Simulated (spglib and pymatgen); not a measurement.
Space group P6₃/mmc (No. 194); a = b = 5.394 Å, c = 6.770 Å, α = β = 90.00°, γ = 120.00°

```csv
atom,site,symmetry,x,y,z
Y,2a,-3m.,0.0000,0.0000,0.0000
Y,2d,-6m2,0.6667,0.3333,0.2500
In,2c,-6m2,0.3333,0.6667,0.2500
```

In a 2×2×2 supercell of the conventional cell, repeated periodically, the Y atom at (0.0000, 0.0000, 0.0000) of the first cell is removed; no atom relaxes.

What space group results, and how do the sites split?

Trigonal, point group -3m (order 12, from 24), Pearson symbol hP47. (No energy is implied.) Sites in one of the equivalent settings:

Space group P-3m1 (No. 164); a = b = 10.7884 Å, c = 13.5407 Å, α = β = 90.00°, γ = 120.00°

| atom | site | symmetry | x | y | z |
|---|---|---|---|---|---|
| Y | 1b | -3m. | 0.0000 | 0.0000 | 0.5000 |
| Y | 3e | .2/m. | 0.0000 | 0.5000 | 0.0000 |
| Y | 3f | .2/m. | 0.5000 | 0.5000 | 0.5000 |
| Y | 2c | 3m. | 0.0000 | 0.0000 | 0.2500 |
| Y | 6i | .m. | 0.5000 | 0.5000 | 0.2500 |
| Y | 6i | .m. | 0.1667 | 0.3333 | 0.3750 |
| Y | 6i | .m. | 0.3333 | 0.1667 | 0.1250 |
| Y | 2d | 3m. | 0.6667 | 0.3333 | 0.3750 |
| Y | 2d | 3m. | 0.3333 | 0.6667 | 0.1250 |
| In | 6i | .m. | 0.1667 | 0.3333 | 0.1250 |
| In | 6i | .m. | 0.3333 | 0.1667 | 0.3750 |
| In | 2d | 3m. | 0.6667 | 0.3333 | 0.1250 |
| In | 2d | 3m. | 0.3333 | 0.6667 | 0.3750 |

Structure: Materials Project mp-21294, relaxed with DFT. By spglib and pymatgen, symprec 0.01 Å.
